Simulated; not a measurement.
# Quick settings and what they miss: V6FeNi (P1, 8 atoms in the cell)

Self-consistent single point.

```
CELL_PARAMETERS angstrom
      4.62972     0.00000     0.00000
      0.00000     4.62972     0.00000
      0.00000     0.00000     4.62972
ATOMIC_POSITIONS crystal
  V  0.00378 0.50073 0.74858
  V  0.99781 0.50238 0.25352
  V  0.74494 0.00047 0.50080
  V  0.24988 0.00334 0.50563
  V  0.50090 0.74216 0.99970
  V  0.49589 0.25067 0.98821
  Fe 0.50641 0.50132 0.50285
  Ni 0.00038 0.99894 0.00070
```

Method of the run: PBEsol, default PAW files made with PBE (plane waves).

Base settings: basis.ecutwfc = 420 eV; kpoints.mp_grid.grid = 5 5 5; hamiltonian.xc = pbesol; hamiltonian.pseudopotentials = {kind: paw} (the program's default PAW files); scf.occupations.method = cold; scf.occupations.width = 0.136 eV.

Tight run (finer mesh or higher cutoff; not a proven limit): basis.ecutwfc: 420 eV → 590 eV; kpoints.mp_grid.grid: 5 5 5 → 7 7 7; scf.convergence.dr2_threshold: default (1e-07 eV) → 1e-09 eV. It gave Fermi level (on the code's own zero) 17.70 eV; pressure -4.25 GPa; largest force (vector length) 0.677 eV/Å.

Quick runs, as changes from the base:
- A: the base itself
- B: basis.ecutwfc: 420 eV → 250 eV; kpoints.mp_grid.grid: 5 5 5 → 3 3 3; hamiltonian.xc: pbesol → lda [LDA (PW92)]
- C: basis.ecutwfc: 420 eV → 210 eV; kpoints.mp_grid.grid: 5 5 5 → 2 2 2
- D: basis.ecutwfc: 420 eV → 335 eV; kpoints.mp_grid.grid: 5 5 5 → 6 6 6; hamiltonian.xc: pbesol → lda; scf.occupations.method: cold → methfessel_paxton; scf.occupations.width: 0.136 eV → 0.2 eV [LDA (PW92)]
- E: basis.ecutwfc: 420 eV → 295 eV; kpoints.mp_grid.grid: 5 5 5 → 4 4 4
- F: kpoints.mp_grid.grid: 5 5 5 → 4 4 4; scf.convergence.dr2_threshold: default (1e-07 eV) → 0.0001 eV

Energies are extrapolated to zero smearing width, which holds to low order in the width alone.

Dashes: energy of B, D, another energy zero; time of B, C, E, F, under 30 s.

† marks runs with another functional, U, potentials or spin treatment: their distance from the tight run is not a convergence error alone.

The count of work is k-points × plane waves × bands × iterations; it is no time. Core times come from one kind of shared machine and are given to one figure; runs under 30 s give none.

Pressures in the table are the program's without its Pulay estimate, at a fixed set of plane waves; the tight run's value above holds the estimate.

The starting cell comes from a database of computed structures (which also holds hypothetical and non-ambient phases and stackings), without a prior relaxation at this level. Its atoms were displaced at random from the sites of space group no. 200. Spin polarisation is off. In the base run, with a pressure of about -4 GPa the cell is away from its equilibrium volume at this level.

| run | energy less tight (meV/atom) | pressure less tight (GPa) | largest miss in a force vector (eV/Å) | count of work / tight | core time / tight (rough) |
|---|---|---|---|---|---|
| A | 4.6 | 0.09 | 0.017 | 0.18 | 0.2 |
| B† | – | -143.32 | 0.349 | 0.020 | – |
| C | 7126.5 | -404.77 | 1.340 | 0.0099 | – |
| D† | – | -14.08 | 0.086 | 0.22 | 0.2 |
| E | 289.2 | -31.61 | 0.100 | 0.061 | – |
| F | -5.7 | -0.39 | 0.022 | 0.063 | – |

Among the runs at the tight run's level, the energy misses run from 4.6 to 7126.5 meV/atom.

Keys are those of the program.
